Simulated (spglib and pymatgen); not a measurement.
Simulated powder pattern, Cu Kα, λ = 1.54184 Å (kinematic, ideal powder, no thermal factors, no anomalous dispersion; the 14 strongest lines at most, above 1 %, up to 2θ = 90°):

```csv
2θ (°),I/Imax (%)
19.11,42
20.48,30
20.89,34
37.16,33
37.92,23
39.01,58
40.25,100
41.17,68
42.52,43
43.05,42
44.45,47
47.04,24
50.83,25
68.37,23
```

Problem. Which structure gives this pattern?
(A) Sm2MnGa6, Fm-3m (No. 225), a = b = c = 8.8073 Å, α = β = γ = 90.00°
(B) MgMnO3, R-3, hexagonal axes (No. 148), a = b = 4.9342 Å, c = 13.6959 Å, α = β = 90.00°, γ = 120.00°
(C) Mg2MnGa3, Cmcm (No. 63), a = 5.4999 Å, b = 8.6735 Å, c = 8.5034 Å, α = β = γ = 90.00°
(D) Mn(GaSe2)2, I-42m (No. 121), a = b = 5.4674 Å, c = 11.6669 Å, α = β = γ = 90.00°

Solution. C, Mg2MnGa3, Cmcm (No. 63), a = 5.4999 Å, b = 8.6735 Å, c = 8.5034 Å, α = β = γ = 90.00°

Other candidates: Mn(GaSe2)2, DFT-relaxed, Materials Project mp-1078002; Sm2MnGa6, DFT-relaxed, Materials Project mp-1079654; MgMnO3, DFT-relaxed, Materials Project mp-770618.

Structure: Materials Project mp-1210648, relaxed with DFT. Analysis: spglib and pymatgen, 0.01 Å.
